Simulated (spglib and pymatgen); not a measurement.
```cif
data_Ca2Mg2Nb2O12Sm2
_chemical_formula_sum 'Ca2 Sm2 Mg2 Nb2 O12'
_space_group_name_H-M_alt 'Pc'
_space_group_IT_number 7
_space_group_name_Hall 'P -2yc'
_cell_length_a 5.50179
_cell_length_b 5.72762
_cell_length_c 9.60517
_cell_angle_alpha 90.000
_cell_angle_beta 124.708
_cell_angle_gamma 90.000
loop_
_atom_site_label
_atom_site_type_symbol
_atom_site_symmetry_multiplicity
_atom_site_Wyckoff_symbol
_atom_site_fract_x
_atom_site_fract_y
_atom_site_fract_z
_atom_site_occupancy
Ca1 Ca 2 a 0.73680 0.19780 0.24870 1
Sm1 Sm 2 a 0.26770 0.68820 0.25280 1
Mg1 Mg 2 a 0.50170 0.24680 0.50030 1
Nb1 Nb 2 a 0.00140 0.24540 0.00080 1
O1 O 2 a 0.24320 0.04860 0.55700 1
O2 O 2 a 0.74930 0.46200 0.44470 1
O3 O 2 a 0.64680 0.05890 0.94720 1
O4 O 2 a 0.34190 0.44630 0.04850 1
O5 O 2 a 0.86270 0.21330 0.75510 1
O6 O 2 a 0.14830 0.28710 0.24490 1
```

Question: Decompose the zone-centre vibrations into irreducible representations and say which are IR or Raman active.

Answer: Point group m, 20 atoms in the primitive cell, 60 modes. Γ = 30A' + 30A''. Acoustic: 2A' + A''. IR active: 28A' + 29A''. Raman active: 28A' + 29A''. Silent: none. (Labels as in phonopy's character tables, standard setting.)

Structure: Materials Project mp-1227140, relaxed with DFT. Analysis: spglib and pymatgen, 0.01 Å.
